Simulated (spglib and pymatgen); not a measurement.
Total pair distribution g(r) of the ideal crystal, all pairs weighted alike, broadened by a Gaussian of σ = 0.08 Å:

```csv
r (Å),g(r)
2.1,0.00
2.2,0.09
2.3,1.09
2.4,3.09
2.5,2.33
2.6,0.72
2.7,0.63
2.8,1.27
2.9,2.64
3.0,4.03
3.1,1.89
3.2,0.64
3.3,1.09
3.4,0.66
3.5,0.09
3.6,0.00
3.7,0.00
3.8,0.02
3.9,0.29
4.0,1.10
4.1,1.06
4.2,0.67
4.3,0.90
4.4,0.94
4.5,1.06
4.6,1.70
4.7,1.43
4.8,1.22
4.9,1.23
5.0,1.05
5.1,1.24
5.2,1.52
5.3,1.43
5.4,0.83
5.5,0.42
5.6,1.04
5.7,1.18
5.8,0.83
5.9,1.08
6.0,1.01
```

### Question
Which structure gives this pair distribution?
A) Ho3(Si3Pd10)2, Fm-3m (No. 225), a = b = c = 12.2096 Å, α = β = γ = 90.00°
B) Ho2Si4Mo3, P2₁/c (No. 14), a = 6.8251 Å, b = 6.8900 Å, c = 6.7103 Å, α = γ = 90.00°, β = 108.80°
C) Pr2Si3Pd, P6₃/mmc (No. 194), a = b = 8.2889 Å, c = 8.6064 Å, α = β = 90.00°, γ = 120.00°
D) Ca4Si3Pd4, C2/c (No. 15), a = 20.8795 Å, b = 5.6914 Å, c = 7.8170 Å, α = γ = 90.00°, β = 109.25°

### Answer
A, Ho3(Si3Pd10)2, Fm-3m (No. 225), a = b = c = 12.2096 Å, α = β = γ = 90.00°

Other candidates: Pr2Si3Pd, DFT-relaxed, Materials Project mp-1209411; Ca4Si3Pd4, DFT-relaxed, Materials Project mp-17185; Ho2Si4Mo3, DFT-relaxed, Materials Project mp-1105923.

The structure is the DFT-relaxed one (GGA, GGA+U or r2SCAN) of Materials Project entry mp-1212354. By spglib and pymatgen, symprec 0.01 Å.
